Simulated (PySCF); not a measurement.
Gas-phase reaction: 2 ZrCl4.H2O + ZrO2 → 2 ZrCl2(OH)2 + ZrCl4

Energies from PySCF, thermal terms from the rigid-rotor harmonic-oscillator model, ideal gas at 1 bar. † marks an energy on the PBE0/def2-TZVP geometry and frequencies; other levels use their own. CCSD(T) freezes the core. All species are closed-shell singlets. Zr: scalar-relativistic def2 core potential, no spin-orbit coupling. Adducts (ZrCl4.H2O) have no counterpoise correction, and HF, PBE, BLYP, B3LYP and PBE0 lack dispersion. ZrCl4.H2O, ZrCl2(OH)2: computed as isolated molecules; such fragments, hydroxides, amides, oligomers or adducts are transient or little studied in the gas. CCSD(T) isn't extrapolated to the basis-set limit. Warning, large T1 diagnostic: ZrO2 (CCSD(T)/def2-SVP†).

PBE0/def2-TZVP gives ΔH°(298 K) = -532 kJ.

Q: What do PBE/def2-TZVP†, BLYP/def2-TZVP†, CCSD(T)/def2-SVP† give?

A: PBE/def2-TZVP†: -493 kJ; BLYP/def2-TZVP†: -515 kJ; CCSD(T)/def2-SVP†: -523 kJ. For scale, ΔH°(298 K) is -532 kJ at this level, -542 kJ at ωB97M-V/def2-TZVP†, and runs from -668 to -461 kJ over the 17 levels computed († marks an energy on the PBE0/def2-TZVP geometry).
